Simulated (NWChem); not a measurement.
Species: CHAuO$_{2}$; SMILES [O+]#[C-]->[Au][OH]

```xyz
5

Au    -0.0061     0.1728     0.0000
O     -0.0473     2.1172     0.0000
H      0.8569     2.4865     0.0000
O      0.0186    -2.8561     0.0000
C     -0.0242    -1.7042     0.0000
```
Atoms are numbered in this order, from 1.

Computed with NWChem. Coordinates come from a PBE-D3(BJ)/def2-SVP optimisation. def2 effective core potentials on Au; no spin-orbit coupling. Level M06-L/def2-SVP: energy and gradient on several grids; changes count from the extra-fine grid, which is no exact limit either.

| grid | size of the energy change (μHa) | largest change of a gradient component (μHa/bohr) | time, medium = 1 (rough) |
|---|---|---|---|
| xcoarse | 10000 | 20000 | about 1 |
| coarse | 500 | 2000 | about 1 |
| medium | 20 | 400 | about 1 |
| fine | < 10 | < 30 | about 1 |
| xfine | < 10 | < 30 | 2 |
